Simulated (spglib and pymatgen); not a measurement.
An unreduced description of a crystal follows.

```xyz
7
Lattice="-1.9075 -1.9075 18.6329 3.8149 -3.8149 0.0000 1.9075 -1.9075 6.2110" Properties=species:S:1:pos:R:3 pbc="T T T"
Eu     0.5944    -3.6451    19.6596
Eu     0.5944    -3.6451    16.0697
O      2.5019    -5.5525    15.8107
O      2.5019    -5.5525    19.9186
O      4.4093    -5.5525    11.6537
O      2.5019    -3.6451    11.6537
V      2.5019    -5.5525    17.8646
```

Problem. Find the space group, the conventional cell and the occupied Wyckoff positions.

Solution. Tetragonal, point group 4/mmm, Pearson symbol tI14; the primitive cell holds 7 atoms. Sites, in one of the equivalent choices of origin:

Space group I4/mmm (No. 139); a = b = 3.8149 Å, c = 12.4219 Å, α = β = γ = 90.00°

| atom | site | symmetry | x | y | z |
|---|---|---|---|---|---|
| Eu | 4e | 4mm | 0.0000 | 0.0000 | 0.3555 |
| V | 2a | 4/mmm | 0.0000 | 0.0000 | 0.0000 |
| O | 4e | 4mm | 0.0000 | 0.0000 | 0.1654 |
| O | 4c | mmm. | 0.0000 | 0.5000 | 0.0000 |

The structure is the DFT-relaxed one (GGA, GGA+U or r2SCAN) of Materials Project entry mp-19815. Analysis: spglib and pymatgen, 0.01 Å.
